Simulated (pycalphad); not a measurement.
Source of the numbers: pycalphad with the COST 507 light-alloy database (1999); pressure 1 atm. These are 1990s assessments: newer ones move some temperatures and phases. Kinetics are ignored, which matters at the lower temperatures.

Task: How does the equilibrium phase assembly of Fe-20.9Ti (at.%) change on cooling from 1877 °C to 237 °C?

Result: 
```tsv
T (°C)	phases above	phases below
1370.3	LIQUID	LAVES_C14 + LIQUID
1291.3	LAVES_C14 + LIQUID	BCC_A2 + LAVES_C14
```
Changes were sought between steps of 40 K, so a narrower field can be missed.

Database names, with the compositions (at.%) that they take in these runs: LAVES_C14: Fe 67-73 Ti 27-33. BCC_A2 is bcc.
